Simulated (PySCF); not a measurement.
Gas-phase reaction: O₃ + 3 N ⇌ 3 NO

Computed with PySCF and rigid-rotor harmonic-oscillator thermochemistry at 1 bar. 'Table' is the NASA 1993 thermochemical table (part measured, part estimated). After a fit of one offset per element over all species, the range-separated, M06-2X, PBE0/def2-QZVP and CCSD(T)/def2-TZVPP enthalpies, where run, lie to one side of the table for O₃ (+19 kJ/mol): a fault of the table's entry, another state or a shared error of the levels is possible; this was not checked at source. † marks an energy on the PBE0/def2-TZVP geometry and frequencies; other levels use their own. 6-31G* has spherical d functions here. Open shells (unrestricted): N (multiplicity 4), NO (multiplicity 2, electronic degeneracy 4); the rest are closed-shell singlets. Spin-orbit splitting is ignored; it lowers the true energy and changes the entropy of NO. B3LYP is the form with VWN-RPA correlation. The harmonic model lacks anharmonicity and excited electronic states, which grow with temperature; levels with a mode under 35 cm⁻¹ are left out. Strong static correlation: O₃.

log10 K (1 bar standard state):

```csv
T (K),table,B3LYP/6-31G*,B3LYP/def2-TZVP†,BLYP/def2-TZVP†
600,108.3,110.9,113.7,115.7
800,80.2,82.1,84.2,85.8
1200,51.9,53.3,54.7,55.7
1400,43.8,45.0,46.2,47.1
1600,37.7,38.8,39.9,40.6
```
Ten kJ in ΔG° is worth 0.87 decades in K at 600 K and 0.33 at 1600 K.
